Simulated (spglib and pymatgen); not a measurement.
```cif
data_Ga8V4Zr2
_chemical_formula_sum 'Zr2 V4 Ga8'
_space_group_name_H-M_alt 'I4/mmm'
_space_group_IT_number 139
_space_group_name_Hall '-I 4 2'
_cell_length_a 6.43467
_cell_length_b 6.43467
_cell_length_c 5.16270
_cell_angle_alpha 90.000
_cell_angle_beta 90.000
_cell_angle_gamma 90.000
loop_
_atom_site_label
_atom_site_type_symbol
_atom_site_symmetry_multiplicity
_atom_site_Wyckoff_symbol
_atom_site_fract_x
_atom_site_fract_y
_atom_site_fract_z
_atom_site_occupancy
Zr1 Zr 2 a 0.00000 0.00000 0.00000 1
V1 V 4 d 0.00000 0.50000 0.25000 1
Ga1 Ga 8 h 0.30306 0.30306 0.00000 1
```

### Question
How many optical modes are there at Γ, of which symmetry, and which show in IR and Raman spectra?

### Answer
Point group 4/mmm, 7 atoms in the primitive cell, 21 modes. Γ = A1g + A2g + 2B1g + B2g + 2Eg + 3A2u + B1u + 4Eu. Acoustic: A2u + Eu. IR active: 2A2u + 3Eu. Raman active: A1g + 2B1g + B2g + 2Eg. Silent: A2g + B1u. (Labels as in phonopy's character tables, standard setting.)

Coordinates from mp-1025165 of the Materials Project (computed, not measured). Worked out with spglib and pymatgen to 0.01 Å.
